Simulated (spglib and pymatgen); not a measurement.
## K: a form to analyse

```yaml
crystal:
  lattice:
    - [6.28477, -4.98691, 0.00000]
    - [6.28477, 4.98691, 0.00000]
    - [0.00000, 0.00000, 9.76708]
  atoms:
    - { symbol: K, position: [0.74679, 0.74679, 0.50000] }
    - { symbol: K, position: [0.25321, 0.25321, 0.50000] }
    - { symbol: K, position: [0.75321, 0.75321, 0.00000] }
    - { symbol: K, position: [0.24679, 0.24679, 0.00000] }
    - { symbol: K, position: [0.23910, 0.76090, 0.26131] }
    - { symbol: K, position: [0.76090, 0.23910, 0.73869] }
    - { symbol: K, position: [0.26090, 0.73910, 0.76131] }
    - { symbol: K, position: [0.73910, 0.26090, 0.23869] }
```

Problem. Give the reciprocal lattice vectors (with 2π) and the volume of the Brillouin zone.

Solution. rows in 1/Å:
```
 0.4999  -0.6300   0.0000
 0.4999   0.6300   0.0000
 0.0000   0.0000   0.6433
```

Zone volume 0.4052 Å⁻³.

Problem. Reduce the Γ-centred 5×5×4 Monkhorst–Pack mesh by symmetry and time reversal: how many points are left?

Solution. 27 of 100.

Structure: Materials Project mp-1184804, relaxed with DFT. Worked out with spglib and pymatgen to 0.01 Å.
